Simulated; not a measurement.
SnH2C (chair-type functionalised monolayer), computed twice by G0W0.

The cell holds 4 atoms: 1 C, 1 Sn and 2 H. Its edges and angles: a = 3.605 Å, b = 3.605 Å, c = 30.200 Å, α = 90.0°, β = 90.0°, γ = 120.0°. Vacuum lies along c.

```xyz
4
Lattice="3.6052 0.0000 0.0000 -1.8026 3.1222 0.0000 0.0000 0.0000 30.2000" Properties=species:S:1:pos:R:3
C     0.0000    2.0815   15.7487
Sn    1.8026    1.0407   15.0826
H     0.0000    2.0815   16.8503
H     1.8026    1.0407   13.3497
```

The structure was relaxed with PBE. The runs that relaxed it are not among those shown.

The first (start PBE, 3×3×1 mesh, 306 empty bands, screening to 54 eV, PAW set soft_1 files; 4 threads of Arm Neoverse V1, shared host) gave, on its mesh: starting gap 2.10 eV, G0W0 gap 3.01 eV, mean of 1 + 4πα/V (set by the cell height) 2.37, 29 s.

Q: The second changes mesh from 3×3×1 to 6×6×1 and frequency model from contour deformation to plasmon pole. What does it give?

It gave: starting gap 2.16 eV, G0W0 gap 3.59 eV, mean of 1 + 4πα/V (set by the cell height) 1.68, 93 s. The G0W0 gap moves by +0.58 eV, +0.06 eV from the start and +0.52 eV from the correction. Σc changes by −0.71 eV at the valence top and +0.72 eV at the conduction bottom, and Σx − Vxc between them by −0.91 eV.

Limits: not at the basis limit; coarse mesh for a sheet; no spin-orbit coupling.

[Paths, hosts, dates, memory and timing lines, banners, echoed tables and standing remarks are left out of the program output.]

[Logs are printed without paths, hosts, clocks, repeated set-up lines and the standing remarks that a program may print on its own settings, such as how far it seeks lower states.]

[Runs of the session that timed out or met a known fault of the program may be left out.]

[Cells called generated may have been cut or substituted from an entry of the Crystallography Open Database or the Materials Project.]

[Hosts, paths, dates, database ids (printed as entryN), source tags and the programs' standing remarks are cut or masked in the printed files.]
